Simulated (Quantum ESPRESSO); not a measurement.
Output of a Quantum ESPRESSO run (abridged):

```
     Message from routine setup:
     using ibrav=0 with symmetry is DISCOURAGED, use correct ibrav instead
     G-vector sticks info
     --------------------
     sticks:   dense  smooth     PW     G-vecs:    dense   smooth      PW
     Sum         745     367    121                15643     5537    1057

     bravais-lattice index     =            0
     lattice parameter (alat)  =       5.1663  a.u.
     unit-cell volume          =     115.3768 (a.u.)^3
     number of atoms/cell      =            2
     number of atomic types    =            2
     number of electrons       =        18.00
     number of Kohn-Sham states=           13
     kinetic-energy cutoff     =      50.0000  Ry
     charge density cutoff     =     400.0000  Ry
     scf convergence threshold =      1.0E-10
     mixing beta               =       0.3000
     number of iterations used =            8  plain     mixing
     Exchange-correlation= PBESOL
                           (   1   4  10   8   0   0   0)

     crystal axes: (cart. coord. in units of alat)
               a(1) = (   1.000000   0.000000   0.000000 )
               a(2) = (  -0.500000   0.866025   0.000000 )
               a(3) = (   0.000000   0.000000   0.966147 )

     reciprocal axes: (cart. coord. in units 2 pi/alat)
               b(1) = (  1.000000  0.577350 -0.000000 )
               b(2) = (  0.000000  1.154701  0.000000 )
               b(3) = (  0.000000 -0.000000  1.035039 )

     ./v_pbe_v1.4.uspp.F.UPF
     Pseudo is Ultrasoft + core correction, Zval = 13.0
     Using radial grid of  853 points,  6 beta functions with:
     Q(r) pseudized with  8 coefficients,  rinner =    1.100   1.100   1.100
                                                       1.100   1.100

     ./N.pbe-n-radius_5.UPF
     Pseudo is Ultrasoft + core correction, Zval =  5.0
     Using radial grid of 1085 points,  4 beta functions with:
     Q(r) pseudized with 0 coefficients

     atomic species   valence    mass     pseudopotential
     V                13.00    50.94150     V ( 1.00)
     N                 5.00    14.00700     N ( 1.00)

     12 Sym. Ops. (no inversion) found

   Cartesian axes

     site n.     atom                  positions (alat units)
         1        V      tau(   1) = (   0.5000000   0.2886751   0.0000000  )
         2        N      tau(   2) = (   0.0000000   0.5773503   0.4830736  )

     number of k points=   333  Fermi-Dirac smearing, width (Ry)=  0.0037

     Number of k-points >= 100: set verbosity='high' to print them.

     Dense  grid:    15643 G-vectors     FFT dimensions: (  36,  36,  32)

     Smooth grid:     5537 G-vectors     FFT dimensions: (  24,  24,  24)

     Initial potential from superposition of free atoms

     starting charge      17.9988, renormalised to      18.0000

     negative rho (up, down):  6.036E-04 0.000E+00

     Self-consistent Calculation

     iteration #  1     ecut=    50.00 Ry     beta= 0.30
     Davidson diagonalization with overlap
     ethr =  1.00E-02,  avg # of iterations =  2.0

     negative rho (up, down):  7.200E-04 0.000E+00

     total energy              =    -165.04741682 Ry
     estimated scf accuracy    <       0.62064244 Ry

     iteration #  2     ecut=    50.00 Ry     beta= 0.30
     Davidson diagonalization with overlap
     ethr =  3.45E-03,  avg # of iterations =  2.0

     negative rho (up, down):  7.132E-04 0.000E+00

     total energy              =    -165.18507893 Ry
     estimated scf accuracy    <       0.09032364 Ry

     iteration #  3     ecut=    50.00 Ry     beta= 0.30
     Davidson diagonalization with overlap
     ethr =  5.02E-04,  avg # of iterations =  1.1

     negative rho (up, down):  7.603E-04 0.000E+00

     total energy              =    -165.19942203 Ry
     estimated scf accuracy    <       0.00465908 Ry

   [... 8 blocks of this kind left out ...]

     iteration # 12     ecut=    50.00 Ry     beta= 0.30
     Davidson diagonalization with overlap
     ethr =  9.29E-13,  avg # of iterations =  2.7

     negative rho (up, down):  7.807E-04 0.000E+00

     total energy              =    -165.19996324 Ry
     estimated scf accuracy    <          3.1E-10 Ry

     iteration # 13     ecut=    50.00 Ry     beta= 0.30
     Davidson diagonalization with overlap
     ethr =  9.29E-13,  avg # of iterations =  2.0

     negative rho (up, down):  7.807E-04 0.000E+00

     End of self-consistent calculation

     Number of k-points >= 100: set verbosity='high' to print the bands.

     the Fermi energy is    17.8306 ev

!    total energy              =    -165.19996324 Ry
     estimated scf accuracy    <          2.9E-11 Ry
     smearing contrib. (-TS)   =      -0.00017715 Ry
     internal energy E=F+TS    =    -165.19978608 Ry

     The total energy is F=E-TS. E is the sum of the following terms:
     one-electron contribution =     -37.19587648 Ry
     hartree contribution      =      29.72960028 Ry
     xc contribution           =     -24.88083164 Ry
     ewald contribution        =    -132.85267825 Ry

     convergence has been achieved in  13 iterations

     negative rho (up, down):  7.807E-04 0.000E+00

     Forces acting on atoms (cartesian axes, Ry/au):

     atom    1 type  1   force =     0.00000000   -0.00000000    0.00000000
     atom    2 type  2   force =     0.00000000    0.00000000    0.00000000

     Total force =     0.000000     Total SCF correction =     0.000000

     negative rho (up, down):  7.807E-04 0.000E+00
          total   stress  (Ry/bohr**3)                   (kbar)     P=      -85.79
  -0.00056363  -0.00000000   0.00000000          -82.91       -0.00        0.00
  -0.00000000  -0.00056363   0.00000000           -0.00      -82.91        0.00
   0.00000000   0.00000000  -0.00062232            0.00        0.00      -91.55

   JOB DONE.
```

### Question
Write an input that gives this output.

### Answer
Other spellings and defaults could give the same log, and not every line can be read from it. The input that was run (DFT, PBEsol, plane waves, SSSP 1.1.2 efficiency (PBE) pseudopotentials):

```fortran
&CONTROL
   calculation = 'scf'
   outdir = './tmp'
   pseudo_dir = './'
   tprnfor = .true.
   tstress = .true.
/
&SYSTEM
   ibrav = 0
   nat = 2
   ntyp = 2
   ecutwfc = 50
   ecutrho = 400
   occupations = 'smearing'
   smearing = 'fermi-dirac'
   degauss = 0.0036749
   input_dft = 'pbesol'
/
&ELECTRONS
   conv_thr = 1.0d-10
   mixing_beta = 0.3
/
ATOMIC_SPECIES
V     50.9415  v_pbe_v1.4.uspp.F.UPF
N     14.0070  N.pbe-n-radius_5.UPF
CELL_PARAMETERS {angstrom}
   2.7339000858     0.0000000000     0.0000000000
  -1.3669500429     2.3676269257     0.0000000000
   0.0000000000     0.0000000000     2.6413500000
ATOMIC_POSITIONS {angstrom}
V     1.3669500429    0.7892089752    0.0000000000
N     0.0000000000    1.5784179505    1.3206750000
K_POINTS {automatic}
18 18 16  0 0 0
```

The starting cell comes from a database of computed structures (which also holds hypothetical and non-ambient phases and stackings), without a prior relaxation at this level. Spin polarisation is off, so a magnetic state, if there is one, cannot be reached. With a pressure of about -9 GPa the cell is away from its equilibrium volume at this level.
